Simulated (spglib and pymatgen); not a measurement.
# K2NdBr5 in Pnma

Space group Pnma (No. 62); a = 13.406 Å, b = 9.173 Å, c = 8.476 Å, α = β = γ = 90.00°

```csv
atom,site,symmetry,x,y,z
K,8d,1,0.1723,0.0039,0.9477
Nd,4c,.m.,0.0061,0.2500,0.4211
Br,4c,.m.,0.1812,0.2500,0.6292
Br,8d,1,0.0783,0.5448,0.3326
Br,4c,.m.,0.0076,0.2500,0.0712
Br,4c,.m.,0.2931,0.2500,0.1649
```

Task: Generate every atomic position in the conventional cell.

Result: 32 atoms, in fractional coordinates:

```tsv
atom	x	y	z
K	0.1723	0.0039	0.9477
K	0.1723	0.4961	0.9477
K	0.3277	0.5039	0.4477
K	0.3277	0.9961	0.4477
K	0.6723	0.0039	0.5523
K	0.6723	0.4961	0.5523
K	0.8277	0.5039	0.0523
K	0.8277	0.9961	0.0523
Nd	0.0061	0.2500	0.4211
Nd	0.4939	0.7500	0.9211
Nd	0.5061	0.2500	0.0789
Nd	0.9939	0.7500	0.5789
Br	0.1812	0.2500	0.6292
Br	0.3188	0.7500	0.1292
Br	0.6812	0.2500	0.8708
Br	0.8188	0.7500	0.3708
Br	0.0783	0.5448	0.3326
Br	0.0783	0.9552	0.3326
Br	0.4217	0.0448	0.8326
Br	0.4217	0.4552	0.8326
Br	0.5783	0.5448	0.1674
Br	0.5783	0.9552	0.1674
Br	0.9217	0.0448	0.6674
Br	0.9217	0.4552	0.6674
Br	0.0076	0.2500	0.0712
Br	0.4924	0.7500	0.5712
Br	0.5076	0.2500	0.4288
Br	0.9924	0.7500	0.9288
Br	0.2069	0.7500	0.6649
Br	0.2931	0.2500	0.1649
Br	0.7069	0.7500	0.8351
Br	0.7931	0.2500	0.3351
```

The structure is the DFT-relaxed one (GGA, GGA+U or r2SCAN) of Materials Project entry mp-1211863. Worked out with spglib and pymatgen to 0.01 Å.
